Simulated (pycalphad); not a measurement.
CALPHAD calculation (pycalphad, COST 507 light-alloy database (1999)), 1 atm. The database dates from 1999; later assessments differ in places, in temperatures and in the compounds included. Amounts are mole fractions of atoms.

Give the equilibrium state of Al-64.97W (wt.%) at 1250 K.

AL4W, fraction 0.980, with 63.0 W wt.%; BCC_A2, fraction 0.020, with 98.2 W wt.%.

Give the equilibrium state of Al-64.97W (wt.%) at 1775 K.


```
T = 1775.00 K, P = 101325 Pa, N = 1 mol of atoms
G = -108589 J/mol, H = 52265 J/mol, S = 90.62 J/(mol K)  (SER reference)
chemical potentials (J/mol): Al -109761, W -104286
phase             fraction      x(Al)       x(W)
LIQUID              0.9207     0.7963     0.2037
AL2W                0.0793     0.6667     0.3333
```

Database names, with the compositions (at.%) that they take in these runs: AL2W: Al 67 W 33; AL4W: Al 80 W 20. BCC_A2 is bcc.
